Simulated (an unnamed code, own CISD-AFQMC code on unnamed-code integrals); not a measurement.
H3B2, SMILES `[BH-]B` (excited triplet) (charge -1, multiplicity 3). This triplet is an excited state, 0.78 eV above the relaxed singlet at the level frozen-core CCSD(T)/aug-cc-pVTZ // PBE0-D3(BJ)/def2-TZVPD (unnamed code).

Z-matrix (Å, degrees):
```
B
H 1 1.2203
H 1 1.2288 2 112.70
B 1 1.6230 2 124.46 3 -179.99
H 4 1.2126 1 136.88 2 179.97
```
Charge -1, spin multiplicity 3.

Frozen-core correlation energies in aug-cc-pVDZ at a geometry from PBE0-D3(BJ)/def2-TZVPD, on an HF energy of -51.01699 Ha (<S^2> = 2.01). Wave-function levels are from the unnamed code, the walk from an own CISD-AFQMC code on the unnamed code integrals (time step 0.005/Ha, trial state from CCSD amplitudes, largest double 0.02).

```tsv
level	correlation energy (mHa)
MP2	-169.6
CCSD	-204.5
CCSD(T)	-210.9
```

Q: What correlation energy does phaseless AFQMC give, and where does it lie among these levels?

A: -212.1 ± 0.2 mHa (one standard error). AFQMC minus each level: MP2 -42.5 mHa, CCSD -7.6 mHa, CCSD(T) -1.2 mHa.
